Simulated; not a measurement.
# Direct or indirect: BeS (F-43m)

```cif
data_structure
_symmetry_space_group_name_H-M 'F-43m'
_symmetry_Int_Tables_number 216
_cell_length_a 4.8500
_cell_length_b 4.8500
_cell_length_c 4.8500
_cell_angle_alpha 90.000
_cell_angle_beta 90.000
_cell_angle_gamma 90.000
_cell_volume 114.08
loop_
_atom_site_label
_atom_site_type_symbol
_atom_site_symmetry_multiplicity
_atom_site_Wyckoff_symbol
_atom_site_fract_x
_atom_site_fract_y
_atom_site_fract_z
_atom_site_occupancy
S1 S 4 c 0.25000 0.25000 0.25000 1
Be1 Be 4 a 0.00000 0.00000 0.00000 1
```

Method: PBE, independent particles, without spin-orbit coupling, line width 0.15 eV (Gaussian). The band structure gives a fundamental gap of 3.11 eV. The spectrum of vertical transitions near the edge:

```tsv
E (eV)	Im ε, E ∥ xyz
2.64	0.00
2.82	0.00
3.00	0.00
3.18	0.00
3.36	0.00
3.54	0.00
3.72	0.00
3.90	0.00
4.08	0.00
4.26	0.00
4.44	0.00
4.62	0.00
4.80	0.00
4.98	0.00
5.16	0.00
5.34	0.01
5.52	0.54
5.70	3.05
5.88	6.65
6.06	10.35
6.24	12.52
6.42	14.84
6.60	18.25
6.78	22.13
```

(1) Is the gap direct or indirect, and about where do vertical transitions set in?

## Answers

(1) Indirect, by the band path, whose least direct gap is 5.65 eV. The curves fit this: they stay near zero above 3.11 eV and rise only from about 5.7 eV, though a forbidden direct transition would look alike. Lines are broadened by 0.15 eV, which spreads the edge, and phonons, which would give weak absorption from the fundamental gap up, are left out.

Wall times of the underlying runs (PBE, BeS, 2 atoms, k-mesh 8×8×8, cutoff 420 eV), all on 4 threads of Intel Xeon 6975P-C (Granite Rapids), shared host:

| run | dense mesh | wall time |
| --- | --- | --- |
| SCF and bands | – | 0.36 s |
| SCF and optical response | 12×12×12 | 2.5 s |

[Logs are printed without paths, hosts, clocks, repeated set-up lines and the standing remarks that a program may print on its own settings, such as how far it seeks lower states.]
